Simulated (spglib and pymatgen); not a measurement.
**TbZn3: a form to analyse**

Given:

```
CELL_PARAMETERS angstrom
      6.64542     0.00000     0.00000
      0.00000     4.35694     0.00000
      0.00000     0.00000     9.99182
ATOMIC_POSITIONS crystal
  Tb 0.78118 0.25000 0.66032
  Tb 0.21882 0.75000 0.33968
  Tb 0.71882 0.75000 0.16032
  Tb 0.28118 0.25000 0.83968
  Zn 0.03563 0.25000 0.10406
  Zn 0.96437 0.75000 0.89594
  Zn 0.46437 0.75000 0.60406
  Zn 0.53563 0.25000 0.39594
  Zn 0.41529 0.25000 0.14743
  Zn 0.58471 0.75000 0.85257
  Zn 0.08471 0.75000 0.64743
  Zn 0.91529 0.25000 0.35257
  Zn 0.71940 0.25000 0.95542
  Zn 0.28060 0.75000 0.04458
  Zn 0.78060 0.75000 0.45542
  Zn 0.21940 0.25000 0.54458
```

Task: What is the symmetry of this crystal? Give space group, standard cell and sites.

Result: Orthorhombic, point group mmm, Pearson symbol oP16; the primitive cell holds 16 atoms. Sites, in one of the equivalent choices of origin:

Space group Pnma (No. 62); a = 6.645 Å, b = 4.357 Å, c = 9.992 Å, α = β = γ = 90.00°

```csv
atom,site,symmetry,x,y,z
Tb,4c,.m.,0.2188,0.7500,0.3397
Zn,4c,.m.,0.0356,0.2500,0.1041
Zn,4c,.m.,0.4153,0.2500,0.1474
Zn,4c,.m.,0.2194,0.2500,0.5446
```

The structure is the DFT-relaxed one (GGA, GGA+U or r2SCAN) of Materials Project entry mp-1188983. By spglib and pymatgen, symprec 0.01 Å.
